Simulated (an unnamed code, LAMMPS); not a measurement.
# Relaxing amorphous 64SiO2-25Y2O3-11Al2O3 (mol %) (164 atoms), part 3 of 3

Wanted: the relaxed structure of amorphous 64SiO2-25Y2O3-11Al2O3 (mol %) (164 atoms) and its electronic structure.

unnamed code; Kohn-Sham DFT, RPBE, PAW (set soft_2), plane waves.

The cell: 28 Si, 22 Y, 10 Al and 104 O. The quench rate of 10 K/ps is many orders above laboratory rates. The starting topology of bonds comes from the classical model. Only the Γ point is sampled, in a cell whose shortest periodic width is 13 Å.

So far. Step 4 (Cell and atoms relaxed): The relaxation changed the energy by -42.6 meV/atom, and atoms moved by 0.22 Å r.m.s., 0.54 Å at most.

## Step 6: Single point at the relaxed geometry

The electronic structure is read at the final geometry, in a run of its own.

The input, input.yaml:

```yaml
crystal:
  lattice:
    - [13.43655, 0.1289, 0.29354]
    - [0.1289, 13.2896, 0.16425]
    - [0.29354, 0.16425, 13.29062]
  atoms:
    - { symbol: Si, position: [0.92985, 0.66152, 0.62435] }
    - { symbol: Si, position: [0.98283, 0.0803, 0.50956] }
    - { symbol: Si, position: [0.61235, 0.32029, 0.30917] }
    - { symbol: Si, position: [0.28492, 0.60892, 0.67377] }
    - { symbol: Si, position: [0.49428, 0.02073, 0.24419] }
    - { symbol: Si, position: [0.48618, 0.81872, 0.1455] }
    - { symbol: Si, position: [0.71328, 0.17834, 0.97914] }
    - { symbol: Si, position: [0.76238, 0.30136, 0.6257] }
    - { symbol: Si, position: [0.04967, 0.50583, 0.34273] }
    - { symbol: Si, position: [0.52833, 0.80288, 0.51254] }
    - { symbol: Si, position: [0.58242, 0.50418, 0.08867] }
    - { symbol: Si, position: [0.52088, 0.16358, 0.87493] }
    - { symbol: Si, position: [0.5375, 0.23118, 0.63566] }
    - { symbol: Si, position: [0.86541, 0.7158, 0.03574] }
    - { symbol: Si, position: [0.37888, 0.46366, 0.00868] }
    - { symbol: Si, position: [0.797, 0.97074, 0.45406] }
    - { symbol: Si, position: [0.68545, 0.47569, 0.76289] }
    - { symbol: Si, position: [0.00408, 0.39589, 0.98414] }
    - { symbol: Si, position: [0.2986, 0.75589, 0.47584] }
    - { symbol: Si, position: [0.63553, 0.71845, 0.72569] }
    - { symbol: Si, position: [0.26817, 0.72915, 0.86913] }
    - { symbol: Si, position: [0.21464, 0.27313, 0.70383] }
    - { symbol: Si, position: [0.2923, 0.04519, 0.65641] }
    - { symbol: Si, position: [0.77211, 0.40624, 0.97996] }
    - { symbol: Si, position: [0.72287, 0.05603, 0.18193] }
    - { symbol: Si, position: [0.51427, 0.51223, 0.32506] }
    - { symbol: Si, position: [0.32131, 0.67026, 0.09457] }
    - { symbol: Si, position: [0.04707, 0.2101, 0.8352] }
    - { symbol: "Y", position: [0.69221, 0.64555, 0.47775] }
    - { symbol: "Y", position: [0.13234, 0.95533, 0.86291] }
    - { symbol: "Y", position: [0.26513, 0.20387, 0.94402] }
    - { symbol: "Y", position: [0.35733, 0.37715, 0.49954] }
    [... 126 atom lines left out ...]
    - { symbol: O, position: [0.26508, 0.086, 0.32655] }
    - { symbol: O, position: [0.39378, 0.53033, 0.32034] }
    - { symbol: O, position: [0.04967, 0.40177, 0.41833] }
    - { symbol: O, position: [0.94228, 0.10779, 0.0572] }
    - { symbol: O, position: [0.61437, 0.21966, 0.92374] }
    - { symbol: O, position: [0.72264, 0.37585, 0.30494] }
kpoints:
  mp_grid: { grid: [1, 1, 1] }
hamiltonian:
  xc: rpbe
scf:
  occupations: { method: gaussian, width: 0.05 }
output:
  forces: true
  stress: true
  populations: intrinsic
  dos:
    method: { smearing: { sigma: 0.08 } }
    de: 0.1
    projected: { site_lists: { Al: [Al], O: [O], Si: [Si], "Y": ["Y"] } }
  eigenvalues: true
  write_density: true
  write_potential: true
  volumetric_format: npy
  elf: true
```

Run with:

```bash
> dft run input.yaml --threads 4 --pin off --max-ram 8192MiB --backend cpu --events-out ev --progress --plain --runs-dir out
```

Numbers of over 12 decimals in the logs are rounded to 6 here.

What it wrote:

```text
[...]
Crystal: 164 atoms, lattice volume = 2371.542 Å³
Basis set: ecut = 420 eV, 46307 PW (Γ), exchange–correlation on 180×180×180 points (8 copies of the dense FFT grid, shifted against one another)
Bands: 668, of which v1, the nominal top of the filled ones, is band 504 counted from 1 (503 counted from 0)
Symmetry: 1 space group operations
[...]
k-points: 1
[...]
SCF iter   1: F=—  HF=-167544.548933 eV  |F-HF|=—  |Δ(HF+E_count)|=         —  Δρ=4.56e-3  dr2=5.44e-1  ethr=1.77e-3  ⟨swp⟩=6.0  Hψ=2769  notcnv=0  defer=36
[...]
SCF iter  11: F=-167544.505801 eV  HF=-167544.505801 eV  |F-HF|=2.59e-8  |Δ(HF+E_count)|=   1.40e-7  Δρ=9.99e-7  dr2=2.50e-8  ethr=9.92e-12  ⟨swp⟩=18.0  Hψ=5089  notcnv=0
SCF 1 converged in 11 iterations: F = -167544.505801 eV  dr2 = 2.50e-8
[...]
SCF converged after 11 iterations
Free energy (F): -167544.505801 eV
[...]
Internal energy: -167544.505801 eV  (E = F + TS)
E sigma→0 (E₀):  -167544.505801 eV
Fermi energy:    6.778086 eV
[...]
--- Forces (eV/Å), atoms counted from 1 ---
  atom   1  Si    -0.00459519    -0.00888105     0.00232729
  atom   2  Si    -0.00279469     0.00586171     0.00571733
  atom   3  Si     0.00472135    -0.00115346    -0.02067768
  atom   4  Si     0.01095569    -0.00685821    -0.00341368
  atom   5  Si    -0.01830714     0.00765477    -0.01874738
  atom   6  Si     0.00118354     0.00323327     0.01033777
  atom   7  Si    -0.00486043     0.02276856     0.00352643
  atom   8  Si    -0.00282807    -0.00117224    -0.00004982
  atom   9  Si    -0.00445553     0.00229136    -0.00142891
  atom  10  Si     0.00396233     0.00012142    -0.00074921
  atom  11  Si     0.02395760    -0.01561511     0.01805287
  atom  12  Si    -0.00579191     0.00071729     0.00885681
  atom  13  Si    -0.00523183    -0.01308405    -0.01425002
  atom  14  Si    -0.00655880     0.00785339    -0.00716246
[...]
atom 163  O      0.00625917    -0.02863231     0.00445573
  atom 164  O     -0.00401983    -0.00074496     0.00350368
  max |Σ_I F_I| component: 1.59e-4 eV/Å
--- Stress (GPa, compression-positive) ---
       -0.011478       0.001026       0.009803
        0.001027      -0.019917       0.000436
        0.009803       0.000435      -0.015441
  P = ⅓ Tr σ = -0.0156 GPa (-0.156 kbar)
--- Band table (eV) ---
[...]
--- intrinsic populations: 164 sites ---
  site symbol       q [e]
     0     Si      2.3570
     1     Si      2.3083
     2     Si      2.3357
[...]
163      O      6.8865
  spilling = 0.000000 (of n_electrons = 1008.000000)
```

Run time: 84 s. Hardware: 4 threads of Arm Neoverse V2, shared host; peak memory 4 GiB.

Numbers from this run:

```yaml
free_energy: -167544.5058 eV
free_energy_per_atom: -1021.6128 eV/atom
scf_cycles: 11
pressure: -0.01561 GPa
r_m_s_force_component: 0.00711 eV/Å
longest_force: 0.03382 eV/Å
fermi_energy: 6.778 eV
spacing_of_highest_filled_and_lowest_empty_level: 3.973 eV
```

Intrinsic-atomic-orbital charges by element and coordination:

```
element  coordination  atoms  mean charge (e)  spread   least    most
     Al           all     10             1.33  0.0364    1.27    1.38
      O           all    104           -0.866  0.0381  -0.973  -0.749
      O             2     42           -0.887  0.0295  -0.973  -0.829
      O             3     53           -0.860  0.0282  -0.907  -0.749
      O             4      9           -0.807  0.0473  -0.890  -0.750
     Si           all     28             1.69  0.0324    1.62    1.76
      Y           all     22             1.34  0.0452    1.26    1.41
      Y             5      8             1.34  0.0456    1.26    1.41
      Y             6     11             1.34  0.0494    1.26    1.40
      Y             7      3             1.32  0.0137    1.31    1.34
```

States in the cell by windows of 1 eV, zero at the Fermi level; the larger projections on atomic orbitals stand beside the total:

```
from (eV)  to (eV)  total    O p   Y d   O s
      -18      -17   20.5    0.1   1.1  15.8
      -17      -16    2.4    0.0   0.2   1.8
      -16      -12    0.0    0.0   0.0   0.0
      -12      -11    2.3    1.5   0.0   0.1
      -11      -10   13.7    9.1   0.1   0.8
      -10       -9   16.0   10.9   0.1   0.8
       -9       -8   27.8   20.1   0.4   1.1
       -8       -7   36.3   27.2   0.8   1.2
       -7       -6   71.9   54.9   3.2   2.3
       -6       -5   90.1   73.9   4.2   2.1
       -5       -4  136.7  119.2   8.1   1.4
       -4       -3  145.3  132.6   6.3   0.9
       -3       -2   81.1   76.5   2.0   0.3
       -2       -1    2.6    2.5   0.0   0.0
       -1        1    0.0    0.0   0.0   0.0
        1        2    0.9    0.0   0.1   0.2
        2        3   16.4    1.2  11.2   0.7
        3        4   76.0    6.2  53.9   3.2
        4        5   87.0    8.1  55.5   5.2
```

The curve was stored every 0.100 eV, coarse against its broadening of 0.08 eV, so these counts are rough.

Between -26 and -18 eV lie 317 more states.

The stored curve holds about 964 of the 1008 electrons; the rest, give or take the few that broadening carries across the Fermi level, lie in deeper levels below its range.

The levels nearest the highest filled one (over half full), pooled over k-points and spins:

```
level less the highest filled one (eV)  occupation
                                -0.310           2
                                -0.269           2
                                -0.170           2
                                -0.111           2
                               -0.0439           2
                                     0           2
                                  3.97           0
                                  4.45           0
                                  4.63           0
                                  4.74           0
                                  4.84           0
                                  4.86           0
```

Valence density in the bc plane at fractional x = 0.045, with atoms of Si and Y and Al and O within 0.2 Å of it. It is the smooth field of the valence electrons, not physical close to the nuclei.

Values in e/Å³, 13 rows by 16 columns, each cell a mean:
```
0.0 0.0 0.1 0.2 0.9 0.6 0.4 2.5 1.5 0.1 0.1 0.2 0.2 0.1 0.1 0.1
0.1 0.1 0.3 0.3 1.1 0.5 0.2 1.7 1.4 1.2 0.6 0.1 0.0 0.1 0.1 0.2
0.0 0.1 0.2 0.3 0.5 0.1 0.0 0.0 0.6 3.1 1.9 0.1 0.2 2.5 1.9 0.1
0.0 0.0 0.1 0.4 1.0 0.2 0.0 0.0 0.2 0.5 0.3 0.0 0.1 1.9 1.5 0.1
0.0 0.1 0.1 0.0 0.1 0.0 0.0 0.1 0.5 0.4 0.1 0.1 0.2 0.5 0.5 0.1
0.3 0.2 0.1 0.0 0.0 0.0 0.1 0.6 0.5 0.1 0.1 0.9 1.2 0.4 0.5 0.6
1.7 0.4 2.5 1.3 0.1 0.1 0.6 0.3 0.2 0.8 0.3 0.2 0.3 0.1 0.5 4.7
0.3 0.3 2.4 1.5 0.1 0.9 4.8 1.2 0.8 4.6 1.3 0.1 0.1 0.1 0.1 0.5
0.1 0.0 0.1 0.1 0.1 0.2 0.5 0.4 0.2 0.5 0.2 0.2 1.9 1.4 0.1 0.1
1.4 0.5 0.1 0.2 0.2 0.1 0.0 0.2 0.2 0.1 0.0 0.1 0.8 0.6 0.1 0.2
2.4 0.9 1.6 2.5 0.4 0.1 0.1 0.0 0.0 0.0 0.0 0.0 0.0 0.0 0.0 0.4
0.1 0.1 1.1 1.9 0.5 2.9 2.0 0.1 0.0 0.0 0.0 0.5 0.5 0.1 0.2 0.2
0.0 0.1 0.1 0.1 0.1 1.1 1.0 0.2 0.1 0.0 0.1 1.5 1.6 0.2 0.3 0.1
```
Columns run along b (13.3 Å), rows up along c (13.3 Å). Atoms in or near the plane, at fractional coordinates: Si at (0.51, 0.34), Si at (0.21, 0.84), Y at (0.60, 0.81), Y at (0.19, 0.16), Al at (0.28, 0.37), O at (0.59, 0.42), O at (0.97, 0.49), O at (0.86, 0.77), O at (0.17, 0.45), O at (0.48, 0.92), O at (0.36, 0.09), O at (0.40, 0.42).

ELF in the bc plane at fractional x = 0.045, with atoms of Si and Y and Al and O within 0.2 Å of it. It is the smooth field of the valence electrons, not physical close to the nuclei.

Ten even steps from '0' (0.00) to '9' (0.85), each cell a mean:
```
0000000026765314899861001112310010000
0000121158999527977982001110000000010
0001233148998414888843431000000100011
0000121123553101575359997200025653111
0001121134421000110398689500269998520
0000111489985200000168997200279759851
0000000489998400001112221000158888630
0023200158886200013665310000001232100
0246630002321000012588621134311687300
1134420000000001554235311489952687211
6421112210000001587310001699982122478
9842688874001232122113320268862015986
8734886897114799730279985112210016986
6414887996128976962596598300000002677
0002578750006987982499897201356510011
0000011100001567732236652015999961000
2332000111110011222222110037999972001
8987300011100000134432000025899851037
9898326652000000012221000001233210159
9996289898202442000000000000000000026
3541299898248998410000000000000000001
0000047984289789620000000367630122110
0012100100278898510000002799972155310
0001100000124664344420001379972144310
```
Columns run along b (13.3 Å), rows up along c (13.3 Å). Atoms in or near the plane, at fractional coordinates: Si at (0.51, 0.34), Si at (0.21, 0.84), Y at (0.60, 0.81), Y at (0.19, 0.16), Al at (0.28, 0.37), O at (0.59, 0.42), O at (0.97, 0.49), O at (0.86, 0.77), O at (0.17, 0.45), O at (0.48, 0.92), O at (0.36, 0.09), O at (0.40, 0.42).

Mean intrinsic-atomic-orbital charges: Al +1.33, O -0.87, Si +1.69, Y +1.34 e. The largest share in the top eV of filled states is O p (95 % of the projected weight), and in the lowest eV of empty states Y d (68 % of the projected weight).

The surroundings of O86, which has 4 bonded neighbours where the commonest count for O is 3, nearest first, numbered as they follow in the input and with coordinates relative to it.

```
atom      x      y      z  distance (Å)  bonds  intrinsic-atomic-orbital charge (e)
 O86   0.00   0.00   0.00          0.00      4                                -0.84
Si14  -1.20   0.38   1.10          1.67      4                                 1.62
 Y45   1.76   0.77   1.25          2.29      5                                 1.29
 Y40   1.08  -1.16  -1.85          2.44      6                                 1.35
O145  -0.24   1.29   2.15          2.52      3                                -0.83
O130  -2.31   1.21   0.18          2.62      3                                -0.86
O126   2.63   0.09  -0.70          2.72      3                                -0.83
 Y38  -0.95   1.98  -1.66          2.75      7                                 1.31
O123  -0.65   0.08  -2.80          2.87      3                                -0.83
O136  -1.94  -0.74   1.99          2.88      2                                -0.85
```

The column of bonds counts only the pairs O-Si within 2.12 Å, O-Y within 3.00 Å, O-Al within 2.27 Å; other neighbours, such as metal atoms beside each other in a compound, aren't counted, and periodic images can show an atom twice.

## Step 7: Another try, on a changed input

A doubtful change is made on purpose, to see how the program answers.

The input, input.yaml:

```yaml
crystal:
  lattice:
    - [13.20181, 0.0, 0.0]
    - [0.0, 13.20181, 0.0]
    - [0.0, 0.0, 13.20181]
  atoms:
    [... the 164 atom lines of step 3 ...]
kpoints:
  mp_grid: { grid: [1, 1, 1] }
hamiltonian:
  xc: rpbe
scf:
  occupations: { method: gaussian, width: 0.05 }
  mixing: { algorithm: broyden, beta: 0.95, ndim: 1, preconditioner: none }
  max_iter: 100
output:
  forces: true
```

What it wrote:

```text
Engine: dft, aarch64-unknown-linux-gnu
Pseudopotentials: kind: paw
Pseudopotential: Si, paw, valence charge 4, recommended cutoff 420 eV (normal), Si.paw
Pseudopotential: Y, paw, valence charge 11, recommended cutoff 420 eV (normal), Y.paw
Pseudopotential: Al, paw, valence charge 3, recommended cutoff 420 eV (normal), Al.paw
Pseudopotential: O, paw, valence charge 6, recommended cutoff 420 eV (normal), O.paw
[... 5 lines on functional and potentials left out ...]
Crystal: 164 atoms, lattice volume = 2300.914 Å³
Basis set: ecut = 420 eV, 45025 PW (Γ), exchange–correlation on 180×180×180 points (8 copies of the dense FFT grid, shifted against one another)
Bands: 668, of which v1, the nominal top of the filled ones, is band 504 counted from 1 (503 counted from 0)
Symmetry: 1 space group operations
Space group: P1 (ITA 1), of the structure as read, at distance tolerance 1.3e-4 Å
k-points: 1
[... 13 lines on functional and potentials left out ...]
Initial density: superposition of atomic densities (neutral atoms: chi_scale 0, normalization atom), corrected by the library's trained network
Initial wavefunctions: pseudopotential atomic-orbital guess
Functional: x = rpbe, c = pbe(β = 0.066725)
SCF iter   1: F=—  HF=-167537.592106 eV  |F-HF|=—  |Δ(HF+E_count)|=         —  Δρ=4.73e-3  dr2=6.09e-1  ethr=1.77e-3  ⟨swp⟩=6.0  Hψ=2779  notcnv=0  defer=31
SCF iter   2: F=—  HF=-167538.017780 eV  |F-HF|=—  |Δ(HF+E_count)|=   4.26e-1  Δρ=8.94e-3  dr2=1.77e0  ethr=6.04e-5  ⟨swp⟩=2.0  Hψ=1186  notcnv=0  defer=158  κ⁻¹=1.0e0(r=1)
SCF iter   3: F=—  HF=-167537.540133 eV  |F-HF|=—  |Δ(HF+E_count)|=   4.78e-1  Δρ=1.57e-3  dr2=5.75e-2  ethr=6.04e-5  ⟨swp⟩=3.0  Hψ=1769  notcnv=0  defer=155  κ⁻¹=1.0e0(r=1)
SCF iter   4: F=—  HF=-167537.564943 eV  |F-HF|=—  |Δ(HF+E_count)|=   2.48e-2  Δρ=2.62e-3  dr2=1.58e-1  ethr=5.70e-6  ⟨swp⟩=3.0  Hψ=1312  notcnv=0  defer=71  κ⁻¹=1.0e0(r=1)
automatic band count: iteration 4 solves 584 bands in place of 668: the levels show a gap, and the empty bands left out lie too high to hold charge; the band table lists the bands solved (type scf.n_extra_bands for more)
SCF iter   5: F=—  HF=-167537.535436 eV  |F-HF|=—  |Δ(HF+E_count)|=   2.95e-2  Δρ=1.27e-3  dr2=3.61e-2  ethr=5.70e-6  ⟨swp⟩=3.0  Hψ=980  notcnv=0  defer=71  κ⁻¹=1.0e0(r=1)
SCF iter   6: F=—  HF=-167537.555070 eV  |F-HF|=—  |Δ(HF+E_count)|=   1.96e-2  Δρ=2.27e-3  dr2=1.13e-1  ethr=3.58e-6  ⟨swp⟩=3.0  Hψ=1153  notcnv=0  defer=71  κ⁻¹=1.0e0(r=1)
SCF iter   7: F=—  HF=-167537.539618 eV  |F-HF|=—  |Δ(HF+E_count)|=   1.55e-2  Δρ=1.61e-3  dr2=6.09e-2  ethr=3.58e-6  ⟨swp⟩=3.0  Hψ=1303  notcnv=0  defer=71  κ⁻¹=1.0e0(r=1)
SCF iter   8: F=—  HF=-167537.567051 eV  |F-HF|=—  |Δ(HF+E_count)|=   2.74e-2  Δρ=2.71e-3  dr2=1.70e-1  ethr=3.58e-6  ⟨swp⟩=4.0  Hψ=1307  notcnv=0  defer=71  κ⁻¹=1.0e0(r=1)
SCF iter   9: F=—  HF=-167537.542961 eV  |F-HF|=—  |Δ(HF+E_count)|=   2.41e-2  Δρ=1.79e-3  dr2=6.91e-2  ethr=3.58e-6  ⟨swp⟩=2.0  Hψ=1152  notcnv=0  defer=71  κ⁻¹=1.0e0(r=1)
[...]
automatic band count: iteration 27 solves 668 bands in place of 584: the levels no longer show a gap clear of their residuals, so the SCF keeps every band
SCF iter  28: F=—  HF=-167663.777764 eV  |F-HF|=—  |Δ(HF+E_count)|=    8.00e1  Δρ=1.18e-1  dr2=6.66e2  ethr=3.58e-6  ⟨swp⟩=7.0  Hψ=3008  notcnv=0  defer=160  κ⁻¹=1.0e0(r=1)
SCF iter  29: F=—  HF=-167759.816451 eV  |F-HF|=—  |Δ(HF+E_count)|=    9.60e1  Δρ=1.72e-1  dr2=2.63e3  ethr=3.58e-6  ⟨swp⟩=11.0  Hψ=4375  notcnv=0  defer=157  κ⁻¹=1.0e0(r=1)
SCF iter  30: F=—  HF=-168554.656170 eV  |F-HF|=—  |Δ(HF+E_count)|=    7.95e2  Δρ=3.36e-1  dr2=1.69e4  ethr=3.58e-6  ⟨swp⟩=41.0  Hψ=9604  notcnv=0  defer=158  κ⁻¹=1.0e0(r=1)
SCF iter  31: F=—  HF=-174468.603245 eV  |F-HF|=—  |Δ(HF+E_count)|=    5.91e3  Δρ=5.74e-1  dr2=6.49e4  ethr=3.58e-6  ⟨swp⟩=46.0  Hψ=23195  notcnv=95  defer=162  κ⁻¹=1.0e0(r=1)
```

It took 4 min on 4 threads; peak memory 3.6 GiB.

Residual by cycle:

cycle, log10 residual and a bar from the least value:
```
        1       -0.2 #####
        4       -0.8 ##
        6       -0.9 #
        9       -1.2 
       12       -0.5 ####
       15       -0.4 ####
       17       -0.1 #####
       20        0.8 ##########
       23        1.1 ###########
       26        2.3 #################
       28        2.8 ####################
       31        4.8 ##############################
```

The run was cut off at its time limit.

After 31 cycles the residual stands at 64900.

The change made on purpose: scf.mixing.algorithm = "broyden", scf.mixing.beta = 0.95, scf.mixing.ndim = 1 and scf.mixing.preconditioner = "none".

## Step 8: Outcome

- energy change in the relaxation: -42.56 meV/atom
- r.m.s. displacement: 0.216 Å
- largest displacement: 0.543 Å
- free energy per atom: -1021.6128 eV/atom
- pressure: -0.01561 GPa
- r.m.s. force component: 0.00711 eV/Å
- gap (highest filled to lowest empty level): 3.973 eV
- wall time of the 4 DFT runs: 20 min

**Reading.** Relaxation lowers the energy by 42.6 meV/atom and moves atoms by 0.22 Å r.m.s.; the r.m.s. force component goes from 0.74 to 0.0071 eV/Å, the pressure goes from 4.4 to -0.016 GPa, and the gap from 3.52 to 3.97 eV. Displacements are taken in the final cell, so they leave out its strain. By the final cutoffs 4 of 280 bonded pairs parted and 3 joined. The cell grew by 3.1 % in volume. From the first step to the last the energy fell by 6.980 eV, across changes of basis, and the largest move was 0.54 Å (O148). The O-Al bonds go from 1.760 Å (spread 0.049) to 1.789 Å (spread 0.053). With the cutoffs above, all Al atoms have 4, 51 % of O atoms have 3, all Si atoms have 4 and 50 % of Y atoms have 6 bonded neighbours. Counting bonds to Si and Al alone, not to Y, 44 % of the oxygens join two of these atoms and 46 % one; 4 % join three; 6 % join none. Filled and empty levels are parted by 3.97 eV (at Γ alone); a semilocal functional tends to put such gaps too low. In a disordered cell it changes from sample to sample, and tail or defect levels can set it.

Caveats: The starting topology of bonds comes from the classical model; in DFT 4 of its 280 bonded pairs passed out of the cutoffs and 3 came within them.

[Logs are printed without paths, hosts, clocks, repeated set-up lines and the standing remarks that a program may print on its own settings, such as how far it seeks lower states.]

[Hosts, paths, dates, database ids (printed as entryN), source tags and the programs' standing remarks are cut or masked in the printed files.]
